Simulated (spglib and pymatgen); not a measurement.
```cif
data_Se8Tl6V2
_chemical_formula_sum 'V2 Tl6 Se8'
_space_group_name_H-M_alt 'I-43m'
_space_group_IT_number 217
_space_group_name_Hall 'I -4 2 3'
_cell_length_a 7.83874
_cell_length_b 7.83874
_cell_length_c 7.83874
_cell_angle_alpha 90.000
_cell_angle_beta 90.000
_cell_angle_gamma 90.000
loop_
_atom_site_label
_atom_site_type_symbol
_atom_site_symmetry_multiplicity
_atom_site_Wyckoff_symbol
_atom_site_fract_x
_atom_site_fract_y
_atom_site_fract_z
_atom_site_occupancy
V1 V 2 a 0.00000 0.00000 0.00000 1
Tl1 Tl 6 b 0.00000 0.00000 0.50000 1
Se1 Se 8 c 0.33189 0.33189 0.33189 1
```

### Question
How many optical modes are there at Γ, of which symmetry, and which show in IR and Raman spectra?

### Answer
Point group -43m, 8 atoms in the primitive cell, 24 modes. Γ = A1 + E + 2T1 + 5T2. Acoustic: T2. IR active: 4T2. Raman active: A1 + E + 4T2. Silent: 2T1. (Labels as in phonopy's character tables, standard setting.)

### Question
Can this crystal be polar, piezoelectric or chiral, and how many independent tensor components has it?

### Answer
| Quantity | Result |
|---|---|
| Point group | -43m |
| Centre of inversion | no |
| Chiral (Sohncke) group | no |
| Spontaneous polarisation | forbidden |
| Dielectric tensor | 1 independent; non-zero ε11, ε22, ε33 |
| Piezoelectric tensor | 1 independent; non-zero d14, d25, d36 |
| Elastic tensor | 3 independent; non-zero C11, C12, C13, C22, C23, C33, C44, C55, C66 |

(Cartesian frame: a along x, b in the xy plane; Voigt indices.)

Structure: Materials Project mp-1025549, relaxed with DFT. By spglib and pymatgen, symprec 0.01 Å.
